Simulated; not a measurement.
# Te on Y(0001): change of the work function

How does Te on the hcp site change the work function of Y(0001) as the layer fills?

Program: an electronic-structure code. Level of theory: plane-wave DFT, PBE, built-in PAW. Results are calculated unless marked as measured.

## 1. Set-up

The cell holds 4 atoms: 4 Y. Its edges and angles: a = 3.650 Å, b = 3.650 Å, c = 26.601 Å, α = 90.0°, β = 90.0°, γ = 60.0°. Vacuum lies along c.

Coordinates:

```cif
data_structure
_symmetry_space_group_name_H-M 'P 1'
_symmetry_Int_Tables_number 1
_cell_length_a 3.6500
_cell_length_b 3.6500
_cell_length_c 26.6012
_cell_angle_alpha 90.000
_cell_angle_beta 90.000
_cell_angle_gamma 60.000
_cell_volume 306.91
loop_
_atom_site_label
_atom_site_type_symbol
_atom_site_fract_x
_atom_site_fract_y
_atom_site_fract_z
_atom_site_occupancy
Y1 Y 0.66667 0.66667 0.33833 1
Y2 Y 0.00000 0.00000 0.44611 1
Y3 Y 0.66667 0.66667 0.55389 1
Y4 Y 0.00000 0.00000 0.66167 1
```

## 2. The clean slab

The bare slab comes first, as the zero from which every change is counted. The two lowest layers are held at bulk places and the upper ones relax. The dipole correction removes the false field that a one-sided slab makes across the periodic vacuum, so each face gets a flat vacuum level of its own.

input.yaml

```yaml
crystal:
  lattice:
    - [3.65, 0.0, 0.0]
    - [1.825, 3.1609927238, 0.0]
    - [0.0, 0.0, 26.601225]
  atoms:
    - { symbol: "Y", position: [0.6666666667, 0.6666666667, 0.3383302837] }
    - { symbol: "Y", position: [0.0, 0.0, 0.4461100946] }
    - { symbol: "Y", position: [0.6666666667, 0.6666666667, 0.5538899054] }
    - { symbol: "Y", position: [0.0, 0.0, 0.6616697163] }
kpoints:
  mp_grid: { grid: [10, 10, 1] }
hamiltonian:
  xc: pbe
scf:
  occupations: { method: fermi_dirac, width: 0.1 }
  convergence: { dr2_threshold: 1.0e-08 }
efield:
  axis: 3
  dipole_correction: true
  ramp_position: 0.97
  ramp_width: 0.06
relax:
  f_tol: 0.02
  max_steps: 60
  constraints: [{ sites: [0, 1] }]
output:
  write_potential: true
  write_density: true
  volumetric_format: npy
```

Launch:

```bash
$ dft run input.yaml --threads 4 --pin off --max-ram 12288MiB --backend cpu --events-out ev --progress --plain --runs-dir out
```

Numbers of over 12 decimals in the logs are rounded to 6 here.

The log of the run:

```text
Engine: dft, aarch64-unknown-linux-gnu
Pseudopotentials: kind: paw
Pseudopotential: Y, paw, valence charge 11, recommended cutoff 420 eV (normal), Y.paw
Functional definition: PBE
  parameter kappa = 0.804
  parameter beta = 0.066725
  exchange = pbe_x(kappa = kappa, mu = beta*pi^2/3)
  correlation = pbe_c(beta = beta)
Crystal: 4 atoms, lattice volume = 306.915 Å³
Basis set: ecut = 420 eV, 5921 PW (Γ), exchange–correlation on 50×50×360 points (8 copies of the dense FFT grid, shifted against one another)
Bands: 27, of which v1, the nominal top of the filled ones, is band 22 counted from 1 (21 counted from 0)
Symmetry: 6 space group operations
k-points: 14 of 100 (time reversal used)
Non-local potential: Y, projectors of the file, l = 0: 3, l = 1: 2, l = 2: 2, l = 3: 1
PAW form: soft (Blöchl's): semilocal exchange-correlation on the pseudo side does not see the compensation charge
PAW one-centre angular grid: Y, 590 points (default); XC on 64 Gauss nodes
Initial density: superposition of atomic densities (neutral atoms: chi_scale 0, normalization atom), corrected by the library's trained network
Initial wavefunctions: pseudopotential atomic-orbital guess
Functional: x = pbe(κ = 0.804, μ = 0.219515), c = pbe(β = 0.066725)
SCF iter   1: F=—  HF=-15393.384265 eV  |F-HF|=—  |Δ(HF+E_count)|=         —  Δρ=2.98e-3  dr2=7.12e-1  ethr=1.77e-3  p=0.000 e·Å  D=9.23e-15 V/Å  ΔV_dip=-0.00 eV  dr2_dipole=7.75e-7  V_vac-E_F(+/−)=2.98/2.98 eV  ⟨swp⟩=6.6  Hψ=3612  notcnv=0
efield: sawtooth ramp at fractional position 0.9700 (set: `efield.ramp_position`, or a place that a band, a saddle search or an elastic batch's reference lends), width 0.0600; the density the first Hamiltonian is built on has a dipole p = 0.000 e·Å; the dipole correction subtracts the counter field D = 9.23e-15 V/Å, which shifts the + side's vacuum level by -0.00 eV against the − side's; the planar-averaged density in the ramp window peaks in size at 3.3e-5 e/Å³
automatic band count: the SCF goes on with 32 bands, as 27 were too few: the levels above may hold too much charge
preconditioner: auto → LDOS  [metal: Δε(μ)=0.009 eV  Ē_g=2.540 eV  σ=0.100 eV  W_gap=0.02  n_scr=16 (ndim 8)  ℏωp=7.3 eV  f_vac=0.494  D(μ)=10.18/eV (n_scr^D=98)  β→1.0]
SCF iter   2: F=—  HF=-15393.367584 eV  |F-HF|=—  |Δ(HF+E_count)|=   1.67e-2  Δρ=9.48e-4  dr2=5.17e-3  ethr=1.62e-3  p=-0.000 e·Å  D=-6.67e-6 V/Å  ΔV_dip=0.00 eV  dr2_dipole=1.37e-9  V_vac-E_F(+/−)=3.25/3.25 eV  ⟨swp⟩=1.0  Hψ=560  notcnv=0
SCF iter   3: F=—  HF=-15393.367825 eV  |F-HF|=—  |Δ(HF+E_count)|=   2.40e-4  Δρ=5.43e-4  dr2=7.48e-3  ethr=1.18e-5  p=-0.000 e·Å  D=-2.65e-6 V/Å  ΔV_dip=0.00 eV  dr2_dipole=2.03e-7  V_vac-E_F(+/−)=3.30/3.30 eV  ⟨swp⟩=2.0  Hψ=712  notcnv=0
SCF iter   4: F=—  HF=-15393.367509 eV  |F-HF|=—  |Δ(HF+E_count)|=   3.16e-4  Δρ=1.92e-4  dr2=3.24e-4  ethr=1.18e-5  p=-0.000 e·Å  D=-5.50e-6 V/Å  ΔV_dip=0.00 eV  dr2_dipole=4.91e-7  V_vac-E_F(+/−)=3.34/3.34 eV  ⟨swp⟩=2.6  Hψ=662  notcnv=0
SCF iter   5: F=—  HF=-15393.367477 eV  |F-HF|=—  |Δ(HF+E_count)|=   3.17e-5  Δρ=4.24e-5  dr2=2.10e-5  ethr=7.36e-7  p=-0.000 e·Å  D=-1.03e-6 V/Å  ΔV_dip=0.00 eV  dr2_dipole=8.84e-11  V_vac-E_F(+/−)=3.36/3.36 eV  ⟨swp⟩=2.0  Hψ=677  notcnv=0
SCF iter   6: F=—  HF=-15393.367483 eV  |F-HF|=—  |Δ(HF+E_count)|=   5.60e-6  Δρ=2.78e-5  dr2=5.43e-6  ethr=4.78e-8  p=-0.000 e·Å  D=-1.07e-6 V/Å  ΔV_dip=0.00 eV  dr2_dipole=1.86e-9  V_vac-E_F(+/−)=3.37/3.37 eV  ⟨swp⟩=2.0  Hψ=631  notcnv=0
SCF iter   7: F=—  HF=-15393.367539 eV  |F-HF|=—  |Δ(HF+E_count)|=   5.57e-5  Δρ=8.77e-6  dr2=1.42e-6  ethr=1.23e-8  p=-0.000 e·Å  D=-2.86e-7 V/Å  ΔV_dip=0.00 eV  dr2_dipole=1.07e-9  V_vac-E_F(+/−)=3.37/3.37 eV  ⟨swp⟩=2.0  Hψ=626  notcnv=0
SCF iter   8: F=—  HF=-15393.367539 eV  |F-HF|=—  |Δ(HF+E_count)|=   1.54e-7  Δρ=2.86e-6  dr2=5.09e-8  ethr=3.24e-9  p=-0.000 e·Å  D=-2.33e-7 V/Å  ΔV_dip=0.00 eV  dr2_dipole=4.60e-11  V_vac-E_F(+/−)=3.37/3.37 eV  ⟨swp⟩=1.7  Hψ=461  notcnv=0
SCF iter   9: F=-15393.367539 eV  HF=-15393.367539 eV  |F-HF|=2.88e-9  |Δ(HF+E_count)|=   1.01e-8  Δρ=9.01e-7  dr2=8.93e-9  ethr=2.27e-11  p=-0.000 e·Å  D=-1.27e-7 V/Å  ΔV_dip=0.00 eV  dr2_dipole=3.08e-13  V_vac-E_F(+/−)=3.37/3.37 eV  ⟨swp⟩=8.7  Hψ=2663  notcnv=0
SCF 1 converged in 9 iterations: F = -15393.367539 eV  dr2 = 8.93e-9
  greatest PAW one-centre occupation: 0.994 electrons in one spin orbital (limit 2), on the Y atom at site 3 (counted from 0), in its partial waves of l = 0
relax step   1: F+E_penalty+E_count = -15393.36753878 eV  Δ(F+E_penalty+E_count) = +0.000e0 eV  max|allowed force component| = 2.102e-1 eV/Å  Δτ_max = 0.0000 Å  (9 SCF iters, accepted)
Bands: 32, of which v1, the nominal top of the filled ones, is band 22 counted from 1 (21 counted from 0)
Initial density: handed on by an earlier stage of this run
Initial wavefunctions: those handed on with the density
iter 1 solved again at ethr=8.49e-4 eV; its pass at ethr=3.10e-3 eV (dr2=3.74e-1 eV) is discarded
SCF iter   1: F=—  HF=-15393.393574 eV  |F-HF|=—  |Δ(HF+E_count)|=         —  Δρ=2.71e-3  dr2=4.38e-1  ethr=8.49e-4  p=-0.000 e·Å  D=-1.27e-7 V/Å  ΔV_dip=0.00 eV  dr2_dipole=8.11e-2  V_vac-E_F(+/−)=3.39/3.39 eV  ⟨swp⟩=1.0  Hψ=1426  notcnv=0
efield: sawtooth ramp at fractional position 0.9700 (set: `efield.ramp_position`, or a place that a band, a saddle search or an elastic batch's reference lends), width 0.0600; the density the first Hamiltonian is built on has a dipole p = -0.000 e·Å; the dipole correction subtracts the counter field D = -1.27e-7 V/Å, which shifts the + side's vacuum level by +0.00 eV against the − side's; the planar-averaged density in the ramp window peaks in size at 4.8e-7 e/Å³
eigensolver tolerance schedule calibrated: the retry pair's looser diagonalisation under-reported the residual by θ = 0.15 (0.26/decade); ethr = c·dr2/N_el runs at the constant in force after the calibration composes with the one it found (an armed cap, an earlier calibration), c = 1.5e-2
preconditioner: auto → LDOS  [metal: Δε(μ)=0.016 eV  Ē_g=2.573 eV  σ=0.100 eV  W_gap=0.04  n_scr=16 (ndim 8)  ℏωp=7.3 eV  f_vac=0.496  D(μ)=9.12/eV (n_scr^D=84)  β→1.0]
SCF iter   2: F=—  HF=-15393.378720 eV  |F-HF|=—  |Δ(HF+E_count)|=   1.49e-2  Δρ=1.19e-3  dr2=2.33e-2  ethr=1.45e-4  p=0.003 e·Å  D=1.68e-3 V/Å  ΔV_dip=-0.04 eV  dr2_dipole=8.59e-4  V_vac-E_F(+/−)=3.32/3.36 eV  ⟨swp⟩=2.0  Hψ=642  notcnv=0
SCF iter   3: F=—  HF=-15393.377122 eV  |F-HF|=—  |Δ(HF+E_count)|=   1.60e-3  Δρ=4.93e-4  dr2=5.36e-3  ethr=7.73e-6  p=0.001 e·Å  D=6.61e-4 V/Å  ΔV_dip=-0.02 eV  dr2_dipole=1.82e-4  V_vac-E_F(+/−)=3.35/3.37 eV  ⟨swp⟩=2.0  Hψ=740  notcnv=0
SCF iter   4: F=—  HF=-15393.376763 eV  |F-HF|=—  |Δ(HF+E_count)|=   3.59e-4  Δρ=1.60e-4  dr2=5.08e-4  ethr=1.78e-6  p=0.001 e·Å  D=6.94e-4 V/Å  ΔV_dip=-0.02 eV  dr2_dipole=3.07e-5  V_vac-E_F(+/−)=3.35/3.36 eV  ⟨swp⟩=2.0  Hψ=692  notcnv=0
SCF iter   5: F=—  HF=-15393.376765 eV  |F-HF|=—  |Δ(HF+E_count)|=   1.70e-6  Δρ=6.01e-5  dr2=3.57e-5  ethr=1.69e-7  p=0.001 e·Å  D=6.48e-4 V/Å  ΔV_dip=-0.02 eV  dr2_dipole=5.95e-7  V_vac-E_F(+/−)=3.35/3.36 eV  ⟨swp⟩=2.6  Hψ=647  notcnv=0
SCF iter   6: F=—  HF=-15393.376823 eV  |F-HF|=—  |Δ(HF+E_count)|=   5.79e-5  Δρ=1.86e-5  dr2=4.09e-6  ethr=1.19e-8  p=0.001 e·Å  D=5.54e-4 V/Å  ΔV_dip=-0.01 eV  dr2_dipole=7.20e-7  V_vac-E_F(+/−)=3.35/3.37 eV  ⟨swp⟩=2.0  Hψ=728  notcnv=0
SCF iter   7: F=—  HF=-15393.376823 eV  |F-HF|=—  |Δ(HF+E_count)|=   2.72e-7  Δρ=5.20e-6  dr2=1.95e-7  ethr=1.36e-9  p=0.001 e·Å  D=5.31e-4 V/Å  ΔV_dip=-0.01 eV  dr2_dipole=5.60e-9  V_vac-E_F(+/−)=3.35/3.37 eV  ⟨swp⟩=2.0  Hψ=737  notcnv=0
SCF iter   8: F=—  HF=-15393.376823 eV  |F-HF|=—  |Δ(HF+E_count)|=   1.42e-7  Δρ=1.56e-6  dr2=5.62e-8  ethr=6.48e-11  p=0.001 e·Å  D=5.05e-4 V/Å  ΔV_dip=-0.01 eV  dr2_dipole=1.91e-8  V_vac-E_F(+/−)=3.35/3.37 eV  ⟨swp⟩=2.3  Hψ=763  notcnv=0
SCF iter   9: F=-15393.376823 eV  HF=-15393.376823 eV  |F-HF|=6.00e-11  |Δ(HF+E_count)|=   1.01e-8  Δρ=5.65e-7  dr2=3.05e-9  ethr=3.32e-12  p=0.001 e·Å  D=4.96e-4 V/Å  ΔV_dip=-0.01 eV  dr2_dipole=4.53e-11  V_vac-E_F(+/−)=3.35/3.37 eV  ⟨swp⟩=6.8  Hψ=2714  notcnv=0
SCF 2 converged in 9 iterations: F = -15393.376823 eV  dr2 = 3.05e-9
relax step   2: F+E_penalty+E_count = -15393.37682281 eV  Δ(F+E_penalty+E_count) = -9.284e-3 eV  max|allowed force component| = 5.343e-3 eV/Å  Δτ_max = 0.0695 Å  (9 SCF iters, accepted)
NSCF: frozen V_eff on 14 k-points
the band table was solved once a step of the walk had ended and its energy, with any forces and stress, was formed, with the checks that follow a solve (2155 applications of the Hamiltonian). They found nothing against the state; the energy, forces and stress were not computed again (output.eigenvalues in the input reference)
WARN: The output density's exchange-correlation potential varies sharply where the density is thin. Do not read a vacuum level from v_tot or v_xc, or from such a field of the output density. On a cell that repeats whose density bears no net charge and no dipole along the vacuum's axis use v_es (v_loc + v_h of the components); under efield.dipole_correction with no amplitude use v_es + v_field, which holds any externa [...]
SCF converged after 9 iterations
Free energy (F): -15393.376823 eV
Harris-Foulkes:  -15393.376823 eV  (|F-HF|=6.00e-11)
Internal energy: -15393.074325 eV  (E = F + TS)
E sigma→0 (E₀):  -15393.225574 eV
Entropy (-TS):   -0.302497 eV (-75.624 meV/atom)
Fermi energy:    2.220343 eV
Dipole field:    D = 0.000503 V/Å  (p = 0.000853 e·Å, saw-weighted, corrected)
Work function:   Φ+ = 3.3525 eV   Φ− = 3.3658 eV
Levels:          The Fermi level and band energies are counted from a zero that moves with the ramp; work functions are not
--- Per-component energies (eV) ---
  E_band       = -806.014319
  E_kinetic    = 1215.114001
  E_local      = -25169.821543  (includes V_loc(G=0)·N_el)
  E_nonlocal   = 200.838766
  E_hartree    = 11975.948613
  E_xc         = -689.379352
  E_vxc        = -790.958861  (∫ρ·V_xc dr)
  E_paw        = -11301.410498  (= ΣΔE_a)
  E_vpaw       = -213.082308  (= ΣTr[D̂ρ^β])
  E_aug_tail   = 0.000013  (compensation charges beyond the density's cutoff)
  E_efield     = 0.000000  (sawtooth field / dipole correction)
  E_vefield    = 0.000238  (∫n·V_field dr)
  E_ewald      = 8375.635675
  E_smearing   = -0.302497  (= −TS)
  E_closure    = 0.000000  (closes the sum)
  Σ components = -15393.376823   (vs F -15393.376823, Δ=0.00e0)
--- Forces (eV/Å), atoms counted from 1 ---
  atom   1  Y      0.00000000     0.00000000     0.17994746
  atom   2  Y      0.00000000    -0.00000000    -0.17565062
  atom   3  Y     -0.00000000     0.00000000    -0.00534270
  atom   4  Y      0.00000000    -0.00000000     0.00102692
  max |Σ_I F_I| component: 1.89e-5 eV/Å
--- Band table (eV; the first three rows and the last of 14) ---
  k-point 0: bands = [... 18 lower, -0.6463, 0.1583, 2.3809, 2.4145, 2.9751, 3.3971, 3.7536, 3.7536, ... 6 higher]
  k-point 1: bands = [... 18 lower, -0.4519, 0.3551, 2.3764, 2.4471, 2.7886, 3.3167, 3.5070, 3.5180, ... 6 higher]
  k-point 2: bands = [... 18 lower, 0.0620, 0.8584, 2.2449, 2.3730, 2.4641, 2.9252, 2.9951, 3.3162, ... 6 higher]
  k-point 13: bands = [... 18 lower, 1.5483, 1.8114, 1.8550, 2.0620, 2.2538, 2.5348, 2.6399, 2.7879, ... 6 higher]
--- Relaxed structure (2 steps of the walk, 2 accepted, 0 SCFs on fresh bases) ---
  F+E_penalty+E_count = -15393.37682281 eV   max|allowed force component| = 5.343e-3 eV/Å
  atoms:
    - { symbol: Y, position: [0.666667, 0.666667, 0.3383302837] }
    - { symbol: Y, position: [0.0, 0.0, 0.4461100946] }
    - { symbol: Y, position: [0.666667, 0.666667, 0.554887] }
    - { symbol: Y, position: [0, 0, 0.659056] }
```

Wall time 8 s (4 threads of Arm Neoverse V1, shared host); peak memory 0.6 GiB; 30 s of CPU time.

Relaxation path:

| step | energy less that of the first step (eV) | largest force component (eV/Å) |
| --- | --- | --- |
| 1 | 0.0000 | 0.2102 |
| 2 | -0.0093 | 0.0053 |

Forces are held to the 6 operations that the run works with; a distortion that breaks them can't arise in this run.

The atoms that moved most (Å):

```csv
atom,dx,dy,dz,length
Y4,0.000,0.000,-0.070,0.070
Y3,0.000,0.000,0.027,0.027
```

Final coordinates:

```xyz
4
Lattice="3.6500 0.0000 0.0000 1.8250 3.1610 0.0000 0.0000 0.0000 26.6012" Properties=species:S:1:pos:R:3
Y     3.6500    2.1073    9.0000
Y     0.0000    0.0000   11.8671
Y     3.6500    2.1073   14.7607
Y     0.0000    0.0000   17.5317
```

Numbers from this step:

```
energy at zero smearing   : -15393.2256 eV
work function, upper face : 3.352 eV
dipole along the normal   : 8.53e-4 e·Å
```

Running mean over 2.867 Å of the planar mean; the ramp of the sawtooth is left out. The electron's electrostatic potential energy less the Fermi level by z:

| z (Å) | electron's electrostatic potential energy less the Fermi level (eV) |
| --- | --- |
| 3.5 | 3.36 |
| 4.0 | 3.36 |
| 4.5 | 3.35 |
| 5.0 | 3.32 |
| 5.5 | 3.23 |
| 6.0 | 3.02 |
| 6.5 | 2.49 |
| 7.0 | 1.14 |
| 7.5 | -1.41 |
| 8.0 | -4.09 |
| 8.5 | -5.53 |
| 9.0 | -5.84 |
| 9.5 | -5.73 |
| 10.0 | -5.57 |
| 10.5 | -5.48 |
| 11.0 | -5.44 |
| 11.5 | -5.46 |
| 12.0 | -5.48 |
| 12.5 | -5.47 |
| 13.0 | -5.41 |
| 13.5 | -5.39 |
| 14.0 | -5.42 |
| 14.5 | -5.45 |
| 15.0 | -5.50 |
| 15.5 | -5.70 |
| 16.0 | -5.94 |
| 16.5 | -5.97 |
| 17.0 | -5.87 |
| 17.5 | -5.85 |
| 18.0 | -5.57 |
| 18.5 | -4.21 |
| 19.0 | -1.60 |
| 19.5 | 1.01 |
| 20.0 | 2.42 |
| 20.5 | 2.98 |
| 21.0 | 3.21 |
| 21.5 | 3.30 |
| 22.0 | 3.33 |
| 22.5 | 3.35 |
| 23.0 | 3.35 |

The relaxation took 2 steps and lowered the energy by 0.0093 eV; the largest force on the free atoms ends at 0.0053 eV/Å.

The work function of the upper face is 3.35 eV.

(Part 1 of 5 ends here.)

[Logs are printed without paths, hosts, clocks, repeated set-up lines and the standing remarks that a program may print on its own settings, such as how far it seeks lower states.]

[Hosts, paths, dates, database ids (printed as entryN), source tags and the programs' standing remarks are cut or masked in the printed files.]

[Maps of the electrostatic potential energy from the program leave out the sawtooth potential of an applied field or a dipole correction, so their vacuum need not be flat; planar profiles and work functions include it.]
